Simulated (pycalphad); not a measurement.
Effect of Al content in Cu-Al

All values are pycalphad results on the COST 507 light-alloy database (1999) (1 atm), not direct measurements. These are 1990s assessments: newer ones move some temperatures and phases. Amounts are mole fractions of atoms. Diffusion is slow at the low end, where real alloys seldom reach equilibrium.

```json
[
 {"alloy": "Cu-10.67Al (at.%)", "liquidus (K)": "1345", "first solid": "FCC_A1", "solidus (K)": "1342", "phases at 600 K": "FCC_A1 1.00"},
 {"alloy": "Cu-32.02Al (at.%)", "liquidus (K)": "(withheld)", "first solid": "BCC_A2", "solidus (K)": "(withheld)", "phases at 600 K": "(withheld)"},
 {"alloy": "Cu-42.7Al (at.%)", "liquidus (K)": "1197", "first solid": "BCC_A2", "solidus (K)": "1110", "phases at 600 K": "ALCU_ZETA 0.54, ALCU_DELTA 0.46"}
]
```

Fill in the missing entries.


- Cu-32.02Al (at.%), liquidus (K): 1294
- Cu-32.02Al (at.%), solidus (K): 1282
- Cu-32.02Al (at.%), phases at 600 K: GAMMA_D83 1.00

Database names, with the compositions (at.%) that they take in these runs: GAMMA_D83: Cu 68 Al 32; ALCU_DELTA: Cu 60 Al 40; ALCU_ZETA: Cu 55 Al 45. FCC_A1 is fcc; BCC_A2 is bcc.
